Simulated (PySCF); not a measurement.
Computed shifts of a molecule C₃H₅BO₃, B3LYP/pcSseg-1 run with PySCF, GIAO, gas phase, atoms alike by connectivity averaged where their shifts nearly agree, in ppm (number of nuclei): ¹³C: 175.9 (1), 120.8 (1), 86.1 (1). ¹H: 7.34 (1), 5.53 (2), 3.52 (1), 3.20 (1). References: ¹⁷O against H2O (σ = 333.8 ppm); ¹¹B against BF3 (σ = 86.3 ppm); ¹³C against TMS (σ = 181.3 ppm); ¹H against TMS (σ = 31.68 ppm), references at their B3LYP-D3(BJ)/def2-TZVP geometries, non-relativistic. Coordinates come from a PBE0-D3(BJ)/def2-SVP optimisation. One conformer was computed; it need not be the lowest.

Q: Identify the compound among the candidates.
A) C[C@@H]1OB(O)C1=O
B) OB(O)C1=COC1
C) C=C1OCOB1O
D) O=C1CB(CO)O1

A: B, OB(O)C1=COC1
